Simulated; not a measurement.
We look at the formation energy of the neutral V_Mg in MgO (rock salt, Fm-3m). Reaction: 7 MgO (rock salt) + 1/2 O2 (gas) → cell A.

Cell A: a supercell of 16 sites of MgO (rock salt, Fm-3m) with one empty Mg site amid 6 O; partly filled levels (a metallic host or states in the gap) with PBE; spin state with PBE: parallel moments, net moment 2.0 μB a cell, k-point mesh 6×6×6.
```yaml
crystal:
  lattice:
    - [6.01663, 0.00000, 0.00000]
    - [3.00832, 5.21056, 0.00000]
    - [3.00832, 1.73685, 4.91256]
  atoms:
    - { symbol: O, position: [0.74035, 0.25965, 0.25965] }
    - { symbol: Mg, position: [0.99999, 0.00001, 0.50000] }
    - { symbol: O, position: [0.74035, 0.25965, 0.74035] }
    - { symbol: Mg, position: [0.99999, 0.49999, 0.00000] }
    - { symbol: O, position: [0.74035, 0.74036, 0.25965] }
    - { symbol: Mg, position: [0.99999, 0.49999, 0.50001] }
    - { symbol: O, position: [0.75000, 0.75000, 0.75000] }
    - { symbol: Mg, position: [0.50001, 0.00001, 0.00000] }
    - { symbol: O, position: [0.25000, 0.25000, 0.25000] }
    - { symbol: Mg, position: [0.50001, 0.00001, 0.49999] }
    - { symbol: O, position: [0.25964, 0.25965, 0.74035] }
    - { symbol: Mg, position: [0.50001, 0.49999, 0.00000] }
    - { symbol: O, position: [0.25965, 0.74035, 0.25965] }
    - { symbol: Mg, position: [0.50002, 0.49998, 0.50000] }
    - { symbol: O, position: [0.25965, 0.74035, 0.74035] }
```

Reference: MgO (rock salt, Fm-3m), 16 atoms in the cell, the relaxed perfect crystal repeated, atoms not moved again, k-point mesh 6×6×6 on the run's own vectors.

Reference: an isolated O2 molecule (triplet) in a box of 11 × 11 × 13 Å.

Plane-wave PAW calculations with the program, its PAW set soft_1, cutoff 420 eV. The structures are at rest with PBE, within the held lattices; other levels are single points on them. HSE06 runs on coarser k-point meshes, mended by the PBE difference between the two meshes. Some cells are metallic or hold partly filled levels, where a hybrid on a coarse mesh is less sure. Neutral cells; Fermi-Dirac smearing of at most 0.05 eV in the solids, energies taken to zero width. The lattices are those relaxed with PBE, so at other levels the solids can be strained, which adds to the spread. A dispersion term (D3(BJ), or D4 for r2SCAN) was computed beside these levels and is taken off wherever the name lacks it. Space groups of crystals are read within 0.01 Å. Nuclei at rest; no vibrational terms. The structures are the rest points that the relaxations reached, not proven lowest. Spin states are those reached from the starting moments, not proven ground states. No correction for cell size. The cell is small for its defects, so this is an ordered compound on the host's lattice rather than an isolated defect. The value holds for the reservoirs listed; other chemical potentials shift it. Cell A has symmetry Fm-3m within 0.02 Å and got no random move, so less symmetric positions, which may lie lower, weren't tried.

**Question.** Estimate the value that PBE returns for this input.

**Answer.** 2.85 eV, for 7 MgO (rock salt) + 1/2 O2 (gas) → cell A.

**Question.** What do the other levels give, and how wide is the spread?

**Answer.** 
```
Level  value (eV)  less PBE
-----  ----------  --------
HSE06        4.31      1.46
```

The levels shown span 1.46 eV, from PBE (2.85) to HSE06 (4.31).
